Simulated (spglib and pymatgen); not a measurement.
**CaHo(FeO$_{3}$)$_{2}$: a form to analyse**

Data:

```xyz
20
Lattice="7.6376 0.0000 0.0000 0.0000 5.5607 0.0000 0.0000 0.0000 5.3358" Properties=species:S:1:pos:R:3 pbc="T T T"
Ca     0.0000     1.1007     2.6105
Ca     3.8188     4.4600     5.2784
Ho     0.0000     3.7943     0.0957
Ho     3.8188     1.7663     2.7636
Fe     1.9121     1.3586     0.0053
Fe     1.9067     4.2021     2.6733
Fe     5.7255     1.3586     0.0053
Fe     5.7308     4.2021     2.6733
O      3.8188     1.2443     0.5760
O      0.0000     4.3164     3.2439
O      1.5047     5.2409     1.0346
O      2.3141     0.3197     3.7025
O      6.1329     5.2409     1.0346
O      5.3234     0.3197     3.7025
O      1.5451     2.5505     1.5448
O      2.2737     3.0102     4.2128
O      6.0925     2.5505     1.5448
O      5.3639     3.0102     4.2128
O      3.8188     3.9904     2.2192
O      0.0000     1.5703     4.8871
```

Determine the space group and list the independent atoms.

Orthorhombic, point group mm2, Pearson symbol oP20; the primitive cell holds 20 atoms. Sites, in one of the equivalent choices of origin:

Space group Pmn2₁ (No. 31); a = 7.6376 Å, b = 5.5607 Å, c = 5.3358 Å, α = β = γ = 90.00°

```csv
atom,site,symmetry,x,y,z
Ca,2a,m..,0.0000,0.1979,0.4892
Ho,2a,m..,0.0000,0.6824,0.0179
Fe,4b,1,0.2504,0.2443,0.0010
O,2a,m..,0.5000,0.2238,0.1079
O,4b,1,0.3030,0.0575,0.6939
O,4b,1,0.2023,0.4587,0.2895
O,2a,m..,0.0000,0.2824,0.9159
```

Coordinates from mp-1041214 of the Materials Project (computed, not measured). Worked out with spglib and pymatgen to 0.01 Å.
